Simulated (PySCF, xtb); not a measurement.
C2H6O2Si2, SMILES C1=CO[SiH2][SiH2]O1.

GFN2-xTB (xtb 6.7.1) at its own geometry gives an orbital gap of 4.41 eV and a dipole moment of 0.34 D.

The structure is a stationary point at B3LYP-D3(BJ)/def2-SVP. The structure was generated by enumeration, and PubChem lists no compound with its InChIKey, so it may never have been made.

What does PBE/def2-TZVP (PySCF) give? (The exact figures need the calculation; the answer reports its results.)

gap 3.38 eV (levels -5.11 and -1.73 eV), dipole 0.63 D.
